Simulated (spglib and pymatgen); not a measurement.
Dy$_{2}$Ga$_{3}$Ni: one structure

Space group P3m1 (No. 156); a = b = 4.2911 Å, c = 7.5116 Å, α = β = 90.00°, γ = 120.00°

```csv
atom,site,symmetry,x,y,z
Dy,1c,3m.,0.6667,0.3333,0.7740
Dy,1c,3m.,0.6667,0.3333,0.2363
Ga,1b,3m.,0.3333,0.6667,0.0149
Ga,1b,3m.,0.3333,0.6667,0.4613
Ga,1a,3m.,0.0000,0.0000,0.5421
Ni,1a,3m.,0.0000,0.0000,0.9713
```

Problem. Compute the powder pattern for Cu Kα radiation (λ = 1.54184 Å).

Solution. Simulated powder pattern, Cu Kα, λ = 1.54184 Å (kinematic, ideal powder, no thermal factors, no anomalous dispersion; the 30 strongest lines at most, above 1 %, up to 2θ = 90°):

```csv
2θ (°),d (Å),I/Imax (%),hkl
11.78,7.512,1.2,(0001)
23.95,3.716,19,(1 0 -1 0)
26.76,3.331,3.7,(1 0 -1 1)+(0 1 -1 1)
33.94,2.642,100,(1 0 -1 2)+(0 1 -1 2)
42.12,2.146,51,(1 1 -2 0)
43.59,2.077,8.3,(0 1 -1 3)+(1 0 -1 3)
48.48,1.878,7.1,(0004)
49.03,1.858,3.0,(2 0 -2 0)
54.77,1.676,5.3,(0 1 -1 4)+(1 0 -1 4)
55.15,1.665,25,(0 2 -2 2)+(2 0 -2 2)
56.48,1.629,1.1,(1 1 -2 3)
62.22,1.492,2.8,(2 0 -2 3)+(0 2 -2 3)
66.13,1.413,16,(1 1 -2 4)
66.58,1.405,2.5,(2 1 -3 0)
67.21,1.393,4.1,(1 0 -1 5)+(0 1 -1 5)
71.42,1.321,2.4,(2 0 -2 4)+(0 2 -2 4)
71.75,1.316,22,(2 1 -3 2)+(1 2 -3 2)
76.98,1.239,8.4,(3 0 -3 0)
77.58,1.231,2.6,(1 1 -2 5)
78.00,1.225,2.8,(1 2 -3 3)+(2 1 -3 3)
81.05,1.186,3.6,(1 0 -1 6)+(0 1 -1 6)
82.58,1.168,2.3,(0 2 -2 5)+(2 0 -2 5)
86.53,1.125,3.1,(1 2 -3 4)+(2 1 -3 4)
```

Coordinates from mp-1225386 of the Materials Project (computed, not measured). Worked out with spglib and pymatgen to 0.01 Å.
